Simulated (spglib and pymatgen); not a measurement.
K2TeCl6 in Fm-3m

Space group Fm-3m (No. 225); a = 10.147 Å, b = 10.147 Å, c = 10.147 Å, α = 90.00°, β = 90.00°, γ = 90.00°

```
atom  site  symmetry       x       y       z
----  ----  --------  ------  ------  ------
K       8c      -43m  0.2500  0.2500  0.2500
Te      4a      m-3m  0.0000  0.0000  0.0000
Cl     24e      4m.m  0.0000  0.0000  0.2505
```

Problem. Expand the sites to the full conventional cell.

Solution. 36 atoms, in fractional coordinates:

| atom | x | y | z |
|---|---|---|---|
| K | 0.2500 | 0.2500 | 0.2500 |
| K | 0.2500 | 0.2500 | 0.7500 |
| K | 0.2500 | 0.7500 | 0.2500 |
| K | 0.2500 | 0.7500 | 0.7500 |
| K | 0.7500 | 0.2500 | 0.2500 |
| K | 0.7500 | 0.2500 | 0.7500 |
| K | 0.7500 | 0.7500 | 0.2500 |
| K | 0.7500 | 0.7500 | 0.7500 |
| Te | 0.0000 | 0.0000 | 0.0000 |
| Te | 0.0000 | 0.5000 | 0.5000 |
| Te | 0.5000 | 0.0000 | 0.5000 |
| Te | 0.5000 | 0.5000 | 0.0000 |
| Cl | 0.0000 | 0.0000 | 0.2505 |
| Cl | 0.0000 | 0.0000 | 0.7495 |
| Cl | 0.0000 | 0.2495 | 0.5000 |
| Cl | 0.0000 | 0.2505 | 0.0000 |
| Cl | 0.0000 | 0.5000 | 0.2495 |
| Cl | 0.0000 | 0.5000 | 0.7505 |
| Cl | 0.0000 | 0.7495 | 0.0000 |
| Cl | 0.0000 | 0.7505 | 0.5000 |
| Cl | 0.2495 | 0.0000 | 0.5000 |
| Cl | 0.2495 | 0.5000 | 0.0000 |
| Cl | 0.2505 | 0.0000 | 0.0000 |
| Cl | 0.2505 | 0.5000 | 0.5000 |
| Cl | 0.5000 | 0.0000 | 0.2495 |
| Cl | 0.5000 | 0.0000 | 0.7505 |
| Cl | 0.5000 | 0.2495 | 0.0000 |
| Cl | 0.5000 | 0.2505 | 0.5000 |
| Cl | 0.5000 | 0.5000 | 0.2505 |
| Cl | 0.5000 | 0.5000 | 0.7495 |
| Cl | 0.5000 | 0.7495 | 0.5000 |
| Cl | 0.5000 | 0.7505 | 0.0000 |
| Cl | 0.7495 | 0.0000 | 0.0000 |
| Cl | 0.7495 | 0.5000 | 0.5000 |
| Cl | 0.7505 | 0.0000 | 0.5000 |
| Cl | 0.7505 | 0.5000 | 0.0000 |

The structure is the DFT-relaxed one (GGA, GGA+U or r2SCAN) of Materials Project entry mp-569149. Analysis: spglib and pymatgen, 0.01 Å.
